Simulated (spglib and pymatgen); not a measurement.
The cell below is in an arbitrary setting: basis, origin, orientation and order of atoms are not standard.

```xyz
20
Lattice="8.1215 -0.9894 8.7360 -3.2466 -0.5125 2.9602 3.4703 -7.0593 -4.0258" Properties=species:S:1:pos:R:3 pbc="T T T"
In     5.9444    -3.4169    10.0781
In     3.9248    -7.5318     0.5411
In     6.9089    -5.2912     7.5067
In     5.4292    -2.9002     6.2977
In     3.8360    -4.5276     0.9638
In     7.3539    -6.4529     4.4888
In     3.5921    -6.4486     3.6686
In    10.2481    -7.9130     4.1054
In     5.8741    -4.0619     3.2798
In     0.7368    -0.8318     1.5094
In     2.5349    -1.4401     6.6811
In     0.8255    -3.8360     1.0866
La     1.7586    -5.7712    -1.5299
La     2.9030    -2.5924     3.5804
Ni     4.3845    -1.9280     8.6251
Ni    -0.4281    -2.6406     3.2235
Ni     8.3986    -7.4250     2.1614
Ni     1.8431    -6.2356     1.7872
Ni     5.0749    -5.3304     5.4885
Ni     7.7081    -4.0227     5.2981
```

Q: Reduce this cell to its standard setting and name the space group.

A: Orthorhombic, point group mmm, Pearson symbol oP20; the primitive cell holds 20 atoms. Sites, in one of the equivalent choices of origin:

Space group Pmmn, origin choice 1 (No. 59); a = 4.4233 Å, b = 7.6497 Å, c = 11.9690 Å, α = β = γ = 90.00°

| atom | site | symmetry | x | y | z |
|---|---|---|---|---|---|
| La | 2a | mm2 | 0.0000 | 0.0000 | 0.3227 |
| In | 4e | m.. | 0.5000 | 0.2070 | 0.1625 |
| In | 4e | m.. | 0.0000 | 0.1984 | 0.5840 |
| In | 2b | mm2 | 0.0000 | 0.5000 | 0.2516 |
| In | 2a | mm2 | 0.0000 | 0.0000 | 0.0117 |
| Ni | 2b | mm2 | 0.0000 | 0.5000 | 0.4670 |
| Ni | 4e | m.. | 0.0000 | 0.3278 | 0.0643 |

Structure: Materials Project mp-607848, relaxed with DFT. (spglib and pymatgen; tolerance 0.01 Å.)
